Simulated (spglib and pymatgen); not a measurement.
# PrHSe structure problem

A powder of PrHSe is hexagonal.

Simulated powder pattern, Cu Kα, λ = 1.54184 Å (kinematic, ideal powder, no thermal factors, no anomalous dispersion; the 18 strongest lines at most, above 1 %, up to 2θ = 90°):

```json
[
 {"2θ (°)": "22.11", "I/Imax (%)": "7.6"},
 {"2θ (°)": "27.73", "I/Imax (%)": "100"},
 {"2θ (°)": "33.90", "I/Imax (%)": "94"},
 {"2θ (°)": "42.43", "I/Imax (%)": "32"},
 {"2θ (°)": "44.72", "I/Imax (%)": "46"},
 {"2θ (°)": "45.10", "I/Imax (%)": "15"},
 {"2θ (°)": "50.43", "I/Imax (%)": "5.2"},
 {"2θ (°)": "53.44", "I/Imax (%)": "16"},
 {"2θ (°)": "57.28", "I/Imax (%)": "20"},
 {"2θ (°)": "63.34", "I/Imax (%)": "9.6"},
 {"2θ (°)": "63.65", "I/Imax (%)": "9.5"},
 {"2θ (°)": "65.39", "I/Imax (%)": "29"},
 {"2θ (°)": "72.16", "I/Imax (%)": "13"},
 {"2θ (°)": "75.46", "I/Imax (%)": "18"},
 {"2θ (°)": "76.02", "I/Imax (%)": "8.8"},
 {"2θ (°)": "80.84", "I/Imax (%)": "9.8"},
 {"2θ (°)": "81.12", "I/Imax (%)": "4.9"},
 {"2θ (°)": "82.43", "I/Imax (%)": "7.8"}
]
```

What lattice and cell parameters give these lines?

Centring P, a = b = 4.053 Å, c = 8.040 Å, α = β = 90.00°, γ = 120.00°. Lines: 22.11° (0002), 27.73° (1 0 -1 1), 33.90° (1 0 -1 2), 42.43° (1 0 -1 3), 44.72° (1 1 -2 0), 45.10° (0004), 50.43° (1 1 -2 2), 53.44° (2 0 -2 1), 57.28° (2 0 -2 2), 63.34° (2 0 -2 3), 63.65° (1 0 -1 5), 65.39° (1 1 -2 4), 72.16° (2 1 -3 1), 75.46° (2 1 -3 2), 76.02° (1 0 -1 6), 80.84° (2 1 -3 3), 81.12° (2 0 -2 5), 82.43° (3 0 -3 0). The structure behind the pattern has space group P6₃/mmc (No. 194); the lines alone need not fix it.

The structure is the DFT-relaxed one (GGA, GGA+U or r2SCAN) of Materials Project entry mp-1025029. Analysis: spglib and pymatgen, 0.01 Å.
